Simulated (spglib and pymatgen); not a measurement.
An unreduced description of a crystal follows.

```
CELL_PARAMETERS angstrom
     -3.12411    -0.91177    12.29642
      7.95259    -4.28051    -4.87579
     -3.24209     6.38552    -0.35022
ATOMIC_POSITIONS crystal
  Be 0.39229 0.26130 0.03022
  Be 0.22800 0.26843 0.55243
  Be 0.06371 0.26843 0.05243
  Be 0.72087 0.25417 0.53817
  Be 0.89229 0.26130 0.03022
  Be 0.72087 0.25417 0.00801
  Be 0.55658 0.25417 0.03817
  Be 0.02266 0.06110 0.58002
  Be 0.76192 0.16999 0.18891
  Be 0.72562 0.76130 0.42808
  Be 0.05895 0.76130 0.92808
  Be 0.35323 0.35261 0.37153
  Be 0.89229 0.76130 0.03022
  Be 0.06172 0.46979 0.48871
  Be 0.72286 0.46150 0.98042
  Be 0.89229 0.76130 0.53022
  Be 0.22800 0.26843 0.02227
  Be 0.22800 0.76130 0.51514
  Be 0.02266 0.35261 0.87153
  Be 0.72286 0.05281 0.57173
  Be 0.55658 0.76130 0.54530
  Be 0.76192 0.46150 0.48042
  Be 0.06172 0.06110 0.08002
  Be 0.35323 0.05281 0.07173
  Be 0.06371 0.26843 0.52227
  Be 0.55658 0.25417 0.50801
  Be 0.43135 0.16999 0.68891
  Be 0.72562 0.76130 0.13236
  Be 0.22800 0.76130 0.04530
  Be 0.89229 0.26130 0.53022
  Be 0.05895 0.76130 0.63236
  Be 0.39229 0.26130 0.53022
  Be 0.43135 0.46979 0.98871
  Be 0.55658 0.76130 0.01514
  Ti 0.72562 0.76130 0.78022
  Ti 0.05895 0.76130 0.28022
  Ti 0.39229 0.76130 0.78022
  Ti 0.39229 0.76130 0.28022
```

Task: Find the space group, the conventional cell and the occupied Wyckoff positions.

Result: Hexagonal, point group 6/mmm, Pearson symbol hP38; the primitive cell holds 38 atoms. Sites, in one of the equivalent choices of origin:

Space group P6₃/mmc (No. 194); a = 7.3438 Å, b = 7.3438 Å, c = 7.1700 Å, α = 90.00°, β = 90.00°, γ = 120.00°

```json
[
 {"atom": "Ti", "site": "2b", "symmetry": "-6m2", "x": "0.0000", "y": "0.0000", "z": "0.2500"},
 {"atom": "Ti", "site": "2d", "symmetry": "-6m2", "x": "0.6667", "y": "0.3333", "z": "0.2500"},
 {"atom": "Be", "site": "4f", "symmetry": "3m.", "x": "0.3333", "y": "0.6667", "z": "0.1021"},
 {"atom": "Be", "site": "6g", "symmetry": ".2/m.", "x": "0.5000", "y": "0.5000", "z": "0.5000"},
 {"atom": "Be", "site": "12j", "symmetry": "m..", "x": "0.0391", "y": "0.3696", "z": "0.2500"},
 {"atom": "Be", "site": "12k", "symmetry": ".m.", "x": "0.3286", "y": "0.1643", "z": "0.0151"}
]
```

Coordinates from mp-1201649 of the Materials Project (computed, not measured). Worked out with spglib and pymatgen to 0.01 Å.
